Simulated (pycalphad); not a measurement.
Computed with pycalphad from the COST 507 light-alloy database (1999), at 1 atm. No gas phase is included, though pure Zn would boil below 1177 °C. These are 1990s assessments: newer ones move some temperatures and phases. Diffusion is slow at the low end, where real alloys seldom reach equilibrium.

How does the equilibrium phase assembly of Al-63.2Zn (at.%) change on cooling from 1177 °C to 77 °C?


```
T (°C)     phases above     phases below
------  ---------------  ---------------
480.6            LIQUID  FCC_A1 + LIQUID
394.6   FCC_A1 + LIQUID           FCC_A1
314.9            FCC_A1  FCC_A1 + HCP_ZN
```
Changes were sought between steps of 50 K, so a narrower field can be missed.

FCC_A1 is fcc; HCP_ZN is hcp (Zn).
